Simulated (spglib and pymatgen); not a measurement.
# LuTe: one structure

```yaml
crystal:
  lattice:
    - [0.00000, 3.00691, 3.00691]
    - [3.00691, 0.00000, 3.00691]
    - [3.00691, 3.00691, 0.00000]
  atoms:
    - { symbol: Lu, position: [0.00000, 0.00000, 0.00000] }
    - { symbol: Te, position: [0.50000, 0.50000, 0.50000] }
```

Write the same structure as an XYZ file.


```xyz
2
Lattice="0.0000 3.0069 3.0069 3.0069 0.0000 3.0069 3.0069 3.0069 0.0000" Properties=species:S:1:pos:R:3 pbc="T T T"
Lu     0.0000     0.0000     0.0000
Te     3.0069     3.0069     3.0069
```

Coordinates from mp-1254 of the Materials Project (computed, not measured). (spglib and pymatgen; tolerance 0.01 Å.)
